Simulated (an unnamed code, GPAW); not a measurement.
**Geometry or basis: what sets the conductance of methylbenzenedithiol between two Al chains**

How well does methylbenzenedithiol between two Al chains conduct once its atoms have relaxed, and how much do cheaper levels lose?

Program: GPAW 26.7.0 and the unnamed code. Level of theory: unnamed-code plane waves; relaxation of the junction with the lead ends held, in the first sound run; inputs show where later runs differ. Results are calculated unless marked as measured.

This is a report of a sequence of runs, with most program output left out.

## (1) The structure

The cell holds 29 atoms: 14 Al, 2 S, 7 C and 6 H. Its edges and angles: a = 16.366 Å, b = 11.189 Å, c = 39.071 Å, α = 90.0°, β = 90.0°, γ = 90.0°. Regions: left lead, 7 atoms (7 Al); channel, 15 atoms (2 S, 7 C and 6 H); right lead, 7 atoms (7 Al). Vacuum lies along a and b. The structure is stacked along c, and the current runs across the ab planes.

## (2) Relaxing the atoms

Transmission follows bond lengths closely, so the atoms between the held lead ends are relaxed first, from a slightly shaken start that lets symmetry break.

Contents of input.yaml:

```yaml
crystal:
  lattice:
    - [16.3662195091, 0.0, 0.0]
    - [0.0, 11.1887076574, 0.0]
    - [0.0, 0.0, 39.0711640444]
  atoms:
    - { symbol: Al, position: [0.5, 0.5, 0.0307131878] }
    - { symbol: Al, position: [0.5, 0.5, 0.0921395635] }
    - { symbol: Al, position: [0.5, 0.5, 0.1535659391] }
    - { symbol: Al, position: [0.5, 0.5, 0.2149923148] }
    - { symbol: Al, position: [0.5, 0.5, 0.2764186905] }
    - { symbol: Al, position: [0.4992816853, 0.5001338503, 0.3377182282] }
    - { symbol: Al, position: [0.4996921047, 0.5001678904, 0.3990981341] }
    - { symbol: S, position: [0.6021725755, 0.3912218508, 0.4194633381] }
[... 17 atom lines left out ...]
    - { symbol: Al, position: [0.5, 0.5, 0.7850076852] }
    - { symbol: Al, position: [0.5, 0.5, 0.8464340609] }
    - { symbol: Al, position: [0.5, 0.5, 0.9078604365] }
    - { symbol: Al, position: [0.5, 0.5, 0.9692868122] }
kpoints:
  mp_grid: { grid: [1, 1, 2] }
hamiltonian:
  xc: pbe
scf:
  occupations: { method: fermi_dirac, width: 0.1 }
relax:
  f_tol: 0.03
  max_steps: 80
  constraints: [{ sites: [0, 1, 2, 3, 4, 24, 25, 26, 27, 28] }]
```

On the command line:

```sh
dft run input.yaml --threads 4 --pin off --max-ram 8192MiB --backend cpu --events-out ev --progress --plain --runs-dir out
```

It took 21 min on 4 threads of Arm Neoverse V1, shared host; peak memory 6.9 GiB; 81 min of CPU time.

Relaxation path (22 of 57):

| step | energy less that of the first step (eV) | largest force component (eV/Å) |
| --- | --- | --- |
| 1 | 0.0000 | 4.3766 |
| 4 | -1.4101 | 0.3290 |
| 6 | -1.4979 | 0.0916 |
| 9 | -1.5843 | 0.0584 |
| 12 | -1.6479 | 0.0826 |
| 14 | -1.6640 | 0.1154 |
| 17 | -1.6795 | 0.0679 |
| 20 | -1.6869 | 0.1084 |
| 22 | -1.6907 | 0.0283 |
| 25 | -1.6996 | 0.0836 |
| 28 | -1.7172 | 0.0454 |
| 30 | -1.7272 | 0.0482 |
| 33 | -1.7413 | 0.1135 |
| 36 | -1.7546 | 0.2276 |
| 38 | -1.7666 | 0.1971 |
| 41 | -1.7800 | 0.0746 |
| 44 | -1.7914 | 0.0313 |
| 46 | -1.7953 | 0.0511 |
| 49 | -1.8000 | 0.0965 |
| 52 | -1.8040 | 0.0512 |
| 54 | -1.8052 | 0.0309 |
| 57 | -1.8059 | 0.0127 |

The atoms that moved most (Å):

| atom | dx | dy | dz | length |
| --- | --- | --- | --- | --- |
| H21 | -2.973 | 1.712 | 1.143 | 3.616 |
| H16 | -2.362 | 2.096 | 1.519 | 3.504 |
| C19 | -2.587 | 1.901 | 1.004 | 3.364 |
| H20 | -2.585 | 1.763 | 0.802 | 3.230 |
| S22 | -2.971 | 1.111 | -0.465 | 3.206 |
| H11 | -1.439 | 2.545 | 1.201 | 3.160 |
| S8 | -0.421 | 2.931 | 0.552 | 3.012 |
| C15 | -2.173 | 1.860 | 0.489 | 2.901 |

Numbers from this step:

```yaml
free_energy: -11156.7740 eV
smearing_term_ts: 0.6138 eV
symmetry_operations: 1
```

The relaxation lowered the energy of the cell by 1.81 eV.

## (3) Plane-wave reference (PBE)

A plane-wave run comes first: its basis does not favour the atoms, so it serves as the reference for the orbital bases.

This step: unnamed-code plane waves; Landauer transmission by layers, zero bias (unnamed code).

Contents of input.yaml:

```yaml
crystal:
  lattice:
    - [16.3662195091, 0.0, 0.0]
    - [0.0, 11.1887076574, 0.0]
    - [0.0, 0.0, 39.0711640444]
  atoms:
    - { symbol: Al, position: [0.5, 0.5, 0.0307131878] }
    - { symbol: Al, position: [0.5, 0.5, 0.0921395635] }
    - { symbol: Al, position: [0.5, 0.5, 0.1535659391] }
    - { symbol: Al, position: [0.5, 0.5, 0.2149923148] }
    - { symbol: Al, position: [0.5, 0.5, 0.2764186905] }
    - { symbol: Al, position: [0.5693599284, 0.6034998261, 0.3269099338] }
    - { symbol: Al, position: [0.5258668856, 0.5491668733, 0.3893106745] }
    - { symbol: S, position: [0.576461107, 0.6531999279, 0.4335875126] }
[... 17 atom lines left out ...]
    - { symbol: Al, position: [0.5, 0.5, 0.7850076852] }
    - { symbol: Al, position: [0.5, 0.5, 0.8464340609] }
    - { symbol: Al, position: [0.5, 0.5, 0.9078604365] }
    - { symbol: Al, position: [0.5, 0.5, 0.9692868122] }
kpoints:
  mp_grid: { grid: [1, 1, 2] }
hamiltonian:
  xc: pbe
scf:
  occupations: { method: fermi_dirac, width: 0.1 }
output:
  transmission:
    leads: [[0, 1]]
    e_range: [-2, 2]
    de: 0.025
    kmesh: [1, 1]
    reduced_basis: true
  write_potential: true
  write_density: true
  volumetric_format: npy
```

The job ended after 1.1 s (4 threads; peak memory 0.5 GiB).

The run ended with an error.

The program's message: “Error: memory limit exceeded: the `transmission` phase of `transmission` needs 8.44 GiB against the run's memory maximum of 8.00 GiB; largest carriers: transmission 7.44 GiB, source scf tables 0.63 Gi …”

## (4) Double-zeta polarised basis

The script solves lead and junction separately, takes H and S in the orbital basis, and joins semi-infinite leads through their self-energies; the dzp basis is the working standard.

This step: GPAW LCAO, PAW setups; Landauer transmission from Green's functions with principal layers (ASE), zero bias (GPAW 26.7.0).

Contents of run.py:

```python
import json
import numpy as np
from ase import Atoms
from ase.transport.calculators import TransportCalculator
from gpaw import GPAW, FermiDirac
from gpaw.lcao.tools import get_lcao_hamiltonian
from scipy.linalg import eigh

# The junction with lead layers at both ends, along the third cell vector
device = Atoms(
    ['Al', 'Al', 'Al', 'Al', 'Al', 'Al', 'Al', 'S', 'C', 'H', 'H', 'C', 'C', 'C', 'C', 'H', 'H', 'C', 'C', 'H', 'H', 'S', 'Al', 'Al', 'Al', 'Al', 'Al', 'Al', 'Al'],
    positions=[
        [8.18311, 5.59435, 1.20000],
        [8.18311, 5.59435, 3.60000],
        [8.18311, 5.59435, 6.00000],
        [8.18311, 5.59435, 8.40000],
        [8.18311, 5.59435, 10.80000],
        [9.31827, 6.75238, 12.77275],
        [8.60645, 6.14447, 15.21082],
        [9.43449, 7.30846, 16.94077],
        [8.63785, 6.68224, 18.40784],
        [6.64652, 6.46347, 17.57726],
        [10.46146, 6.82752, 19.54319],
        [7.27479, 6.35587, 18.46272],
        [9.40151, 6.57166, 19.57808],
        [6.71079, 5.91622, 19.65472],
        [8.84821, 6.14752, 20.79305],
        [10.75171, 6.33487, 21.80144],
        [5.65137, 5.66150, 19.68871],
        [7.47801, 5.80915, 20.82718],
        [9.70995, 6.06550, 22.01525],
        [9.70944, 5.04715, 22.44294],
        [9.35576, 6.75752, 22.80396],
        [6.61146, 5.20280, 22.25668],
        [7.63377, 5.39218, 24.23899],
        [6.75735, 4.46522, 26.49624],
        [8.18311, 5.59435, 28.27116],
        [8.18311, 5.59435, 30.67116],
        [8.18311, 5.59435, 33.07116],
        [8.18311, 5.59435, 35.47116],
        [8.18311, 5.59435, 37.87116]],
    cell=[[16.36622, 0.0, 0.0], [0.0, 11.18871, 0.0], [0.0, 0.0, 39.07116]],
    pbc=True)

# One principal layer of the lead: the first 4 atoms of the device
lead = Atoms(
    ['Al', 'Al', 'Al', 'Al'],
    positions=[
        [8.18311, 5.59435, 1.20000],
        [8.18311, 5.59435, 3.60000],
        [8.18311, 5.59435, 6.00000],
        [8.18311, 5.59435, 8.40000]],
    cell=[[16.36622, 0.0, 0.0], [0.0, 11.18871, 0.0], [0.0, 0.0, 9.6]],
    pbc=True)

settings = dict(mode='lcao', basis='dzp', xc='PBE', h=0.2,
                occupations=FermiDirac(0.1), maxiter=250,
                mixer=dict(beta=0.1, nmaxold=8, weight=100.0),
                convergence=dict(density=0.0001))
energies = np.arange(-2, 2 + 1e-9, 0.025)
eta = 0.0001
n1, n2 = 1, 1
# k and -k transmit alike, so half of the mesh across the current serves
mesh = [(i, j) for i in range(n1) for j in range(n2) if (i, j) <= (-i % n1, -j % n2)]
weights = np.array([1 if (i, j) == (-i % n1, -j % n2) else 2 for i, j in mesh]) / (n1 * n2)


def ground_state(atoms, size, txt):
    atoms.calc = GPAW(kpts={'size': size, 'gamma': True}, symmetry={'tolerance': 1e-3}, txt=txt, **settings)
    atoms.get_potential_energy()
    return atoms.calc.get_fermi_level()


def blocks(atoms, fermi, points, nz, cells):
    """H - E_F S and S between cell 0 and the cells above it, at each point across the current."""
    kz = np.arange(nz) / nz
    calc = atoms.calc.fixed_density(kpts=[(*k, z) for k in points for z in kz], symmetry='off', txt=None)
    H, S = get_lcao_hamiltonian(calc)
    H = (H - fermi * S).reshape(len(H), len(points), nz, *S.shape[1:])
    S = S.reshape(H.shape[1:])
    phases = [np.exp(-2j * np.pi * kz * R) / nz for R in cells]
    return [(np.einsum('skzij,z->ksij', H, p), np.einsum('kzij,z->kij', S, p)) for p in phases]


def pair(a, b):
    return np.block([[a, b], [b.T.conj(), a]])


def count_channels(h, s, cells, nk=240):
    """Half the number of times that the lead's bands cross each energy, unfolded to its shortest repeat."""
    b = len(h) // cells
    bands = []
    for k in (np.arange(nk + 1) + 0.5) / nk:
        hk, sk = h[:b, :b].copy(), s[:b, :b].copy()
        for R in range(1, cells):
            phase, block = np.exp(2j * np.pi * k * R), slice(R * b, (R + 1) * b)
            hk += h[:b, block] * phase + (h[:b, block] * phase).T.conj()
            sk += s[:b, block] * phase + (s[:b, block] * phase).T.conj()
        w, u = eigh(sk)
        x = u[:, w > 1e-5] / w[w > 1e-5]**0.5  # drop near-dependent combinations
        bands.append(np.r_[eigh(x.T.conj() @ hk @ x, eigvals_only=True), [1e9] * (w <= 1e-5).sum()])
    below = np.array(bands)[:, :, None] < energies
    return (below[1:] != below[:-1]).sum((0, 1)) / 2


fermi_lead = ground_state(lead, (1, 1, 12), 'lead.txt')
fermi_device = ground_state(device, (1, 1, 2), 'device.txt')
T, channels, eigen, tail, misfit, shifts = [], [], [], 0.0, 0.0, []
for first in range(0, len(mesh), 132):
    points = [(i / n1, j / n2) for i, j in mesh[first:first + 132]]
    (H0k, S0k), (H1k, S1k), (H2k, _) = blocks(lead, fermi_lead, points, 5, range(3))
    [(Hk, Sk)] = blocks(device, fermi_device, points, 2, [0])
    tail = max(tail, abs(H2k).max())
    for H0, S0, H1, S1, H, S in zip(H0k, S0k, H1k, S1k, Hk, Sk):
        n = len(S0)
        # Shift the lead onto the potential of the device's first layer
        shift = ((H[:, 0, 0] - H0[:, 0, 0]) / S0[0, 0]).real.mean()
        shifts.append(shift)
        misfit = max(misfit, abs(H[:, :n, :n] - H0 - shift * S0).max())
        Tk, Ck, Ek = [], [], []
        for s in range(len(H)):
            t = s % len(H0)  # a lead without moments serves both spins
            h1, s1 = pair(H0[t] + shift * S0, H1[t] + shift * S1), pair(S0, S1)
            leads = dict(h1=h1, s1=s1, energies=energies, eta=eta, eta1=eta, eta2=eta)
            calc = TransportCalculator(h=H[s], s=S, eigenchannels=3, **leads)
            Tk.append(calc.get_transmission())
            Ek.append(np.sort(calc.eigenchannels_ne, axis=0)[::-1])
            Ck.append(count_channels(h1, s1, 8))
        T.append(Tk)
        channels.append(Ck)
        eigen.append(Ek)
T, channels = np.array(T), np.array(channels)
mean, open_channels = np.einsum('kse,k->se', T, weights), np.einsum('kse,k->se', channels, weights)

print(f'basis functions: device {len(S)}, principal layer {n}')
print(f'Fermi level: lead {fermi_lead:.4f} eV, device {fermi_device:.4f} eV; lead shifted by {np.mean(shifts):.4f} eV')
print(f'largest coupling past the next layer {tail:.2e} eV, largest misfit of the first layer {misfit:.3f} eV')
print('  E-E_F (eV)   ' + 'T (one spin)  channels')
for e, t, c in zip(energies, mean.T, open_channels.T):
    print(f'{e:10.3f}  ', *[f'{x:11.4e}' for x in t], *[f'{x:9.4f}' for x in c])

kT = 8.617333e-5 * 300
fine = np.linspace(energies[0], energies[-1], 4001)
both = np.exp(np.interp(fine, energies, np.log(np.maximum(mean.sum(0) * 2 / len(mean), 1e-30))))
fermi = lambda mu: 1 / (1 + np.exp(np.clip((fine - mu) / kT, -200, 200)))
slope = fermi(0) * (1 - fermi(0)) / kT
G = np.trapezoid(both * slope, fine) / 2
seebeck = -np.trapezoid(both * slope * fine, fine) / (2 * G * 300) * 1e6
print(f'conductance at 300 K: {G:.5g} G0 a cell; thermopower {seebeck:.4g} uV/K')
bias = [0.1, 0.2, 0.5, 1.0, 1.5, 2.0]
current = [38.74 * np.trapezoid(both * (fermi(V / 2) - fermi(-V / 2)), fine) for V in bias]
for V, I in zip(bias, current):
    print(f'current from the zero-bias T(E) at {V} V: {I:.5g} uA')
zero = abs(energies).argmin()
json.dump(dict(energies=energies.tolist(), T=mean.tolist(), channels=open_channels.tolist(), G=G, seebeck=seebeck,
               bias=bias, current=current, tail=tail, misfit=misfit, shift=np.mean(shifts), n_device=len(S), n_lead=n,
               fermi=[fermi_lead, fermi_device], energy=device.get_potential_energy(),
               moments=device.get_magnetic_moments().tolist(), mesh=mesh, weights=weights.tolist(),
               T_k=T[:, :, zero].tolist(), eigen=np.array(eigen[0]).tolist()), open('result.json', 'w'))
```

On the command line:

```sh
OMP_NUM_THREADS=1 OPENBLAS_NUM_THREADS=1 python run.py
```

Numbers from this step:

- conductance: 0.01267 G₀
- thermopower: -9.585 μV/K
- largest coupling past the next principal layer: 1.62e-15 eV
- largest misfit of the first principal layer: 0.06459 eV
- shift that aligns the lead: 0.02017 eV
- basis functions of the junction: 329
- basis functions of a principal layer: 52
- transmission at the Fermi level (one spin): 0.01286
- open channels of the lead at the Fermi level (one spin): 2

One spin. Table of transmission, zone mean by energy, zero at the Fermi level:

| energy (eV) | transmission, zone mean |
| --- | --- |
| -2.000 | 0.00494 |
| -1.900 | 0.0119 |
| -1.800 | 0.0398 |
| -1.700 | 0.161 |
| -1.600 | 0.434 |
| -1.550 | 0.478 |
| -1.500 | 0.392 |
| -1.400 | 0.275 |
| -1.325 | 0.638 |
| -1.300 | 0.0839 |
| -1.200 | 3.5e-10 |
| -1.100 | 1.6e-11 |
| -1.000 | 3.4e-12 |
| -0.900 | 2.1e-12 |
| -0.800 | 1.7e-11 |
| -0.700 | 3.9e-12 |
| -0.600 | 0 |
| -0.500 | 0 |
| -0.400 | 3.9e-11 |
| -0.300 | 0.00196 |
| -0.200 | 0.00560 |
| -0.100 | 0.0103 |
| 0.000 | 0.0129 |
| 0.100 | 0.0137 |
| 0.200 | 0.0145 |
| 0.300 | 0.0158 |
| 0.400 | 0.0175 |
| 0.500 | 0.0192 |
| 0.600 | 0.0205 |
| 0.700 | 0.0216 |
| 0.800 | 0.0227 |
| 0.900 | 0.0240 |
| 1.000 | 0.0262 |
| 1.100 | 0.0291 |
| 1.200 | 0.0334 |
| 1.300 | 0.0392 |
| 1.400 | 0.0443 |
| 1.500 | 0.0451 |
| 1.600 | 0.0448 |
| 1.700 | 0.0488 |
| 1.800 | 0.0590 |
| 1.900 | 0.0775 |
| 2.000 | 0.108 |

Crossings of the lead's bands, unfolded to its shortest repeat. The open channels, zone mean by energy, zero at the Fermi level:

| energy (eV) | open channels, zone mean |
| --- | --- |
| -2.000 | 1 |
| -1.800 | 1 |
| -1.600 | 1 |
| -1.400 | 1 |
| -1.200 | 0 |
| -1.000 | 0 |
| -0.800 | 0 |
| -0.600 | 0 |
| -0.400 | 0 |
| -0.200 | 2 |
| 0.000 | 2 |
| 0.200 | 2 |
| 0.400 | 2 |
| 0.600 | 2 |
| 0.800 | 2 |
| 1.000 | 3 |
| 1.200 | 3 |
| 1.400 | 3 |
| 1.600 | 3 |
| 1.800 | 3 |
| 2.000 | 3 |

Not self-consistent under bias; the bias window is split evenly. Current through one cell, from the zero-bias transmission against bias:

| bias (V) | current through one cell, from the zero-bias transmission (μA) |
| --- | --- |
| 0.100 | 0.0976 |
| 0.200 | 0.192 |
| 0.500 | 0.439 |
| 1.000 | 0.790 |
| 1.500 | 1.19 |
| 2.000 | 1.65 |

Table of transmission of the three most open eigenchannels by energy, zero at the Fermi level:

| energy (eV) | channel 1 | channel 2 | channel 3 |
| --- | --- | --- | --- |
| -2.000 | 0.00494 | 0 | 0 |
| -1.800 | 0.0398 | 0 | 0 |
| -1.600 | 0.434 | 0 | 0 |
| -1.400 | 0.275 | 0 | 0 |
| -1.200 | 3.5e-10 | 0 | 0 |
| -1.000 | 3.4e-12 | 0 | 0 |
| -0.800 | 1.7e-11 | 0 | 0 |
| -0.600 | 0 | 0 | 0 |
| -0.400 | 3.7e-11 | 1.4e-12 | 0 |
| -0.200 | 0.00552 | 8.6e-5 | 0 |
| 0.000 | 0.0126 | 2.8e-4 | 0 |
| 0.200 | 0.0141 | 4.5e-4 | 0 |
| 0.400 | 0.0170 | 5.5e-4 | 0 |
| 0.600 | 0.0199 | 6.5e-4 | 0 |
| 0.800 | 0.0219 | 7.6e-4 | 0 |
| 1.000 | 0.0246 | 0.00162 | 3.0e-5 |
| 1.200 | 0.0293 | 0.00399 | 9.7e-5 |
| 1.400 | 0.0373 | 0.00688 | 1.5e-4 |
| 1.600 | 0.0397 | 0.00495 | 1.7e-4 |
| 1.800 | 0.0564 | 0.00252 | 9.4e-5 |
| 2.000 | 0.106 | 0.00195 | 2.3e-5 |

Couplings past the next layer reach 1.6e-15 eV, small enough to drop; the matrix elements of the cell's first layer differ from the bulk lead's by up to 0.065 eV. That layer keeps its own values in the calculation, and only beyond it is the lead taken as perfect. The Fermi levels of lead and junction count from different zeros of potential, one for each periodic cell; with both set to zero, the small remaining shift is what aligns them. By hand: G = 0.01267 × 77.48 μS = 0.981 μS, a resistance of 1019 kΩ; at 0.1 V a linear junction would pass 0.0981 μA, and the integral over the bias window gives 0.0976 μA. Mott's formula, S = -(π²/3)(k_B²T/e) d ln T/dE, has the prefactor 7.33 μV/K·eV at 300 K; T = 0.01246 at -0.025 eV and 0.01316 at 0.025 eV give a slope of 1.09 per eV and S = -8.00 μV/K, beside -9.58 μV/K from the thermal integral, which interpolates the same grid.

## (5) Single-zeta polarised basis

The second zeta is dropped, the polarisation orbitals stay.

run.py: that of step 4 with these lines changed.

```diff
@@ -55,3 +55,3 @@
 
-settings = dict(mode='lcao', basis='dzp', xc='PBE', h=0.2,
+settings = dict(mode='lcao', basis='szp(dzp)', xc='PBE', h=0.2,
                 occupations=FermiDirac(0.1), maxiter=250,
```

Numbers from this step:

```
conductance                                    : 0.01439 G₀
thermopower                                    : -12.41 μV/K
largest coupling past the next principal layer : 1.40e-15 eV
largest misfit of the first principal layer    : 0.07327 eV
shift that aligns the lead                     : 0.02866 eV
basis functions of the junction                : 231
basis functions of a principal layer           : 36
transmission at the Fermi level (one spin)     : 0.01464
```

One spin. Table of transmission, zone mean by energy, zero at the Fermi level:

| energy (eV) | transmission, zone mean |
| --- | --- |
| -2.000 | 0.0153 |
| -1.900 | 0.0577 |
| -1.800 | 0.279 |
| -1.700 | 0.676 |
| -1.625 | 0.798 |
| -1.600 | 0.796 |
| -1.500 | 0.276 |
| -1.400 | 0.00798 |
| -1.300 | 1.7e-10 |
| -1.200 | 8.7e-12 |
| -1.100 | 2.0e-12 |
| -1.000 | 1.1e-12 |
| -0.900 | 2.4e-12 |
| -0.800 | 9.6e-12 |
| -0.700 | 0 |
| -0.600 | 0 |
| -0.500 | 0 |
| -0.400 | 1.0e-12 |
| -0.300 | 0.00192 |
| -0.200 | 0.00500 |
| -0.100 | 0.0110 |
| 0.000 | 0.0146 |
| 0.100 | 0.0161 |
| 0.200 | 0.0179 |
| 0.300 | 0.0208 |
| 0.400 | 0.0245 |
| 0.500 | 0.0279 |
| 0.600 | 0.0309 |
| 0.700 | 0.0337 |
| 0.800 | 0.0378 |
| 0.900 | 0.0427 |
| 1.000 | 0.0491 |
| 1.100 | 0.0580 |
| 1.200 | 0.0708 |
| 1.300 | 0.0890 |
| 1.400 | 0.113 |
| 1.500 | 0.145 |
| 1.600 | 0.197 |
| 1.700 | 0.300 |
| 1.800 | 0.503 |
| 1.900 | 0.949 |
| 2.000 | 0.991 |

Crossings of the lead's bands, unfolded to its shortest repeat. Open channels, zone mean against energy, zero at the Fermi level:

| energy (eV) | open channels, zone mean |
| --- | --- |
| -2.000 | 1 |
| -1.900 | 1 |
| -1.800 | 1 |
| -1.700 | 1 |
| -1.600 | 1 |
| -1.500 | 1 |
| -1.400 | 1 |
| -1.300 | 0 |
| -1.200 | 0 |
| -1.100 | 0 |
| -1.000 | 0 |
| -0.900 | 0 |
| -0.800 | 0 |
| -0.700 | 0 |
| -0.600 | 0 |
| -0.500 | 0 |
| -0.400 | 0 |
| -0.300 | 2 |
| -0.200 | 2 |
| -0.100 | 2 |
| 0.000 | 2 |
| 0.100 | 2 |
| 0.200 | 2 |
| 0.300 | 2 |
| 0.400 | 2 |
| 0.500 | 2 |
| 0.600 | 2 |
| 0.700 | 2 |
| 0.800 | 3 |
| 0.900 | 3 |
| 1.000 | 3 |
| 1.100 | 3 |
| 1.200 | 3 |
| 1.300 | 3 |
| 1.400 | 3 |
| 1.500 | 3 |
| 1.600 | 3 |
| 1.700 | 3 |
| 1.800 | 3 |
| 1.900 | 3 |
| 2.000 | 3 |

Not self-consistent under bias; the bias window is split evenly. The current through one cell, from the zero-bias transmission by bias:

| bias (V) | current through one cell, from the zero-bias transmission (μA) |
| --- | --- |
| 0.100 | 0.111 |
| 0.200 | 0.218 |
| 0.500 | 0.500 |
| 1.000 | 0.972 |
| 1.500 | 1.58 |
| 2.000 | 2.40 |

The transmission of the three most open eigenchannels by energy, zero at the Fermi level:

| energy (eV) | channel 1 | channel 2 | channel 3 |
| --- | --- | --- | --- |
| -2.000 | 0.0153 | 0 | 0 |
| -1.800 | 0.279 | 0 | 0 |
| -1.600 | 0.796 | 0 | 0 |
| -1.400 | 0.00798 | 0 | 0 |
| -1.200 | 8.7e-12 | 0 | 0 |
| -1.000 | 1.1e-12 | 0 | 0 |
| -0.800 | 9.6e-12 | 0 | 0 |
| -0.600 | 0 | 0 | 0 |
| -0.400 | 0 | 0 | 0 |
| -0.200 | 0.00490 | 1.0e-4 | 0 |
| 0.000 | 0.0142 | 4.0e-4 | 0 |
| 0.200 | 0.0172 | 7.1e-4 | 0 |
| 0.400 | 0.0234 | 0.00104 | 0 |
| 0.600 | 0.0294 | 0.00147 | 0 |
| 0.800 | 0.0358 | 0.00199 | 5.3e-6 |
| 1.000 | 0.0452 | 0.00388 | 5.9e-5 |
| 1.200 | 0.0625 | 0.00819 | 1.1e-4 |
| 1.400 | 0.0986 | 0.0144 | 1.4e-4 |
| 1.600 | 0.184 | 0.0131 | 1.1e-4 |
| 1.800 | 0.486 | 0.0169 | 8.8e-7 |
| 2.000 | 0.986 | 0.00406 | 4.9e-4 |

The conductance, 0.0144 G₀, lies 14 % above that of the dzp run.

(Part 1 of 2 ends here.)

[Logs are printed without paths, hosts, clocks, repeated set-up lines and the standing remarks that a program may print on its own settings, such as how far it seeks lower states.]

[Hosts, paths, dates, database ids (printed as entryN), source tags and the programs' standing remarks are cut or masked in the printed files.]
